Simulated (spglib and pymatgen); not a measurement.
A powder of Nb$_{4}$CoP is tetragonal.

Simulated powder pattern, Cu Kα, λ = 1.54184 Å (kinematic, ideal powder, no thermal factors, no anomalous dispersion; the 18 strongest lines at most, above 1 %, up to 2θ = 90°):

```csv
2θ (°),I/Imax (%)
14.39,3.9
29.02,3.6
35.69,14
37.24,100
41.46,17
41.51,6.3
46.63,22
46.68,26
60.11,3.3
64.22,4.8
65.13,19
65.20,15
68.15,3.5
71.94,8.1
75.59,4.0
75.69,16
87.48,7.0
87.55,10
```

Task: Index the lines and give the lattice centring and cell parameters.

Result: Centring P, a = 6.154 Å, b = 6.154 Å, c = 5.032 Å, α = 90.00°, β = 90.00°, γ = 90.00°. Lines: 14.39° (100), 29.02° (200), 35.69° (002), 37.24° (211), 41.46° (112), 41.51° (220), 46.63° (202), 46.68° (310), 60.11° (312), 64.22° (330), 65.13° (213), 65.20° (411), 68.15° (420), 71.94° (402), 75.59° (004), 75.69° (332), 87.48° (413), 87.55° (521). The structure behind the pattern has space group P4/mcc (No. 124); the lines alone need not fix it.

Structure: Materials Project mp-21447, relaxed with DFT. (spglib and pymatgen; tolerance 0.01 Å.)
